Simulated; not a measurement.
Unnamed-code run on GaP (P1, 2 atoms in the cell): self-consistent single point.

Method: HSE06, PAW files made with PBE (plane waves; the unnamed code).

```
CELL_PARAMETERS angstrom
      0.00000     2.72581     2.72581
      2.72581     0.00000     2.72581
      2.72581     2.72581     0.00000
ATOMIC_POSITIONS crystal
  Ga 0.00576 0.00272 0.99590
  P  0.24424 0.24728 0.25410
```

Reference input (self-consistent single point, DFT, HSE06, plane waves, PAW files made with PBE): basis.ecutwfc = 30.9 Ry; kpoints.mp_grid.grid = 6 6 6; kpoints.mp_grid.shift = 0.5 0.5 0.5; hamiltonian.xc = hse06; hamiltonian.pseudopotentials = {kind: paw} (the program's default PAW files); scf.occupations.method = gaussian; scf.occupations.width = 0.0007 Ry. This run's input differs from it in these lines:

Input for the unnamed code:
```diff
@@ -12,3 +12,3 @@
 kpoints:
-  mp_grid: { grid: [6, 6, 6], shift: [0.5, 0.5, 0.5] }
+  mp_grid: { grid: [8, 8, 8], shift: [0.5, 0.5, 0.5] }
 hamiltonian:
```

Output, abridged:

```
   [... inner SCF lines left out ...]
SCF 1 stopped early in 5 iterations: F = -4539.542875 eV  dr2 = 4.85e-5
Functional: x = pbe(κ = 0.804, μ = 0.2195149727645171) + 0.25 (exact − pbe) at short range (hse, ω = 0.20786987370883472 Å⁻¹), c = pbe(β = 0.06672455060314922); HSE06 as pw.x's `hse` composes it (authors' and Libxc's form: `xc: wpbeh`)
Exchange kernel: α = 0.2500, screened, ω = 0.2079 Å⁻¹, Wigner–Seitz truncation, v(0) = 1046.9293 eV·Å³, q-mesh 8×8×8, nearest image of the exchange supercell L = 30.84 Å, pair-density grid 15×15×15, without the augmentation charges, whose exchange [...]
SCF 2 stopped early in 7 iterations: F = -4540.603926 eV  dr2 = 1.30e-7
hybrid outer 1: dexx = +8.075e-3 eV, tail = 2.76e-5 eV
Exchange kernel: α = 0.2500, screened, ω = 0.2079 Å⁻¹, Wigner–Seitz truncation, v(0) = 1046.9293 eV·Å³, q-mesh 8×8×8, nearest image of the exchange supercell L = 30.84 Å, pair-density grid 15×15×15, without the augmentation charges, whose exchange [...]
SCF 3 converged in 5 iterations: F = -4540.603758 eV  dr2 = 1.47e-9
hybrid outer 2: dexx = +6.137e-7 eV, tail = 1.73e-8 eV, Δε = 2.31e-3 eV (about 6.89e-5 eV left of the loop's levels), ΔF = 4.10e-4 eV/Å (tail 2.14e-4)
hybrid SCF converged: 2 outer / 12 inner (+5 warm-up), last move |dexx| = 6.14e-7 eV, tail = 1.73e-8 eV
Stability not checked (fock_operator)
Free energy (F): -4540.603758 eV
Frozen-core exchange: fock
Internal energy: -4540.603758 eV  (E = F + TS)
E sigma→0 (E₀):  -4540.603758 eV
Fermi energy:    7.861148 eV
--- Forces (eV/Å), atoms counted from 1 ---
  atom   1  Ga     0.06589242    -0.08504564    -0.48590218
  atom   2  P     -0.06589495     0.08504572     0.48588449
--- Stress (GPa, compression-positive) ---
        0.782738       1.439083       0.243222
        1.439083       0.781407      -0.207732
        0.243222      -0.207732       0.683689
  P = ⅓ Tr σ = 0.7493 GPa (7.493 kbar)
  The stress holds the Pulay correction. Without it, at fixed plane waves, as pw.x and ABINIT print it: P = 0.6858 GPa
```

The run converged, with 17 iterations in all over 3 SCF loops. Against the reference run the free energy hardly moves (within 1 meV/atom), the pressure stays at 0.75 GPa, the largest force stays at 0.498 eV/Å and the gap on the mesh goes from 2.407 to 2.296 eV.

The starting cell comes from a database of computed structures (which also holds hypothetical and non-ambient phases and stackings), without a prior relaxation at this level. Its atoms were displaced at random from the sites of space group no. 216. The unnamed code's pressure includes its estimate of the finite-basis (Pulay) stress. The shifted mesh does not hold Γ, so a gap read on it misses any band edge there.

Cost on one core of a shared machine: roughly 3 min.
